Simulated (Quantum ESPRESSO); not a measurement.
# MgZn3O4 (Zn on 75 % of the Mg sites, one arrangement): which shell does photoemission see at 21.2 and 150 eV? (LDA)

The valence band of MgZn3O4 (Zn on 75 % of the Mg sites, one arrangement) mixes several shells. Work out by hand which one leads the spectrum's area at each photon energy.

Filled states come from the projected DOS of Quantum ESPRESSO 7.5 (LDA, plane waves); cross sections σ and asymmetry parameters β are those of free atoms in a Dirac–Hartree–Slater calculation. A shell's area is states × σ × angular factor, which is 1 + β·P₂(cos θ) for linear light, with θ = 54.7° from the polarisation and P₂ = 0.001.

**At 21.2 eV** (states counted from 11.2 eV below the zero; other shells add 0.56 to the products' sum of 134):

| shell | filled states a cell | cross section (Mb an electron) | β | angular factor | product | share by hand (%) | share in the simulated spectrum (%) |
| --- | --- | --- | --- | --- | --- | --- | --- |
| Zn 3d | 59.59 | 0.394 | 0.01 | 1.00 | 23.5 | 18 | 18 |
| O 2p | 40.19 | 2.73 | 0.81 | 1.00 | 110 | 82 | 82 |

**At 150 eV** (states counted from 20.0 eV below the zero; other shells add 2.1 to the products' sum of 36.6):

| shell | filled states a cell | cross section (Mb an electron) | β | angular factor | product | share by hand (%) | share in the simulated spectrum (%) |
| --- | --- | --- | --- | --- | --- | --- | --- |
| Zn 3d | 59.90 | 0.509 | 0.83 | 1.00 | 30.5 | 83 | 83 |
| O 2p | 40.21 | 0.0983 | 1.46 | 1.00 | 3.96 | 11 | 11 |

O 2p leads at 21.2 eV and Zn 3d at 150 eV. Between the two energies σ of O 2p changes by a factor 0.036 and that of Zn 3d by 1.3, so their ratio moves 36-fold in favour of the second. The simulated spectrum uses the same rule on the energy-resolved DOS, so the two share columns agree within a few points.

Only crystals where the two columns agree within 4 points and the lead is clear are worked in this form. Free-atom cross sections ignore the solid's final states, no escape depth or background enters, and the count of states a shell hangs on the projection.

Wall times in the study that this comes from, which may hold more runs than are used here (LDA, MgZn3O4, 16 atoms, k-mesh 6×6×6, cutoff 544.2 eV), all on 8 MPI ranks of Arm Neoverse V2, shared host:

| program | run | wall time |
| --- | --- | --- |
| Quantum ESPRESSO's pw.x | relaxation of atoms | 7.4 min |
| Quantum ESPRESSO's pw.x | SCF | 2.2 min |
| Quantum ESPRESSO's projwfc.x | projections | 6 s |

Each time is that of one step. Some steps read the files of earlier runs, which need not all be listed here.
